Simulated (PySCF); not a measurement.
Gas-phase reaction: GaH3.NH3 + 2 NH ⇌ GaNH2 + 2 NH3

Computed with PySCF and rigid-rotor harmonic-oscillator thermochemistry at 1 bar. † marks an energy on the PBE0/def2-TZVP geometry and frequencies; other levels use their own. CCSD(T) freezes the core. 6-31G* has spherical d functions here. Open shells (unrestricted): NH (multiplicity 3); the rest are closed-shell singlets. B3LYP is the form with VWN-RPA correlation. Ga: all electrons, no relativistic terms. Adducts (GaH3.NH3) have no counterpoise correction, and HF, PBE, BLYP, B3LYP and PBE0 lack dispersion. GaH3.NH3, GaNH2: computed as isolated molecules; such fragments, hydroxides, amides, oligomers or adducts are transient or little studied in the gas. CCSD(T) isn't extrapolated to the basis-set limit; its ΔH°(298 K) is -609.5 kJ in def2-SVP and -668.0 kJ in def2-TZVPP. The harmonic model lacks anharmonicity and excited electronic states, which grow with temperature; levels with a mode under 35 cm⁻¹ are left out. Soft modes under 120 cm⁻¹ make the harmonic entropy rough for GaH3.NH3.

ΔH° and ΔS° at 298 K: B3LYP/6-31G* -657 kJ, -10 J/K; B3LYP/def2-TZVP† -707 kJ, -10 J/K; CCSD(T)/def2-TZVPP† -668 kJ, -10 J/K.

Question: With the heat capacities included, give log10 K (1 bar) at 600, 1000, 1400, 1600, 2000 K from B3LYP/6-31G*, B3LYP/def2-TZVP†, CCSD(T)/def2-TZVPP†.

Answer: 
```
T (K)  B3LYP/6-31G*  B3LYP/def2-TZVP†  CCSD(T)/def2-TZVPP†
-----  ------------  ----------------  -------------------
600            56.5              60.8                 57.4
1000           33.2              35.8                 33.8
1400           23.1              25.0                 23.5
1600           19.8              21.5                 20.3
2000           15.3              16.7                 15.7
```
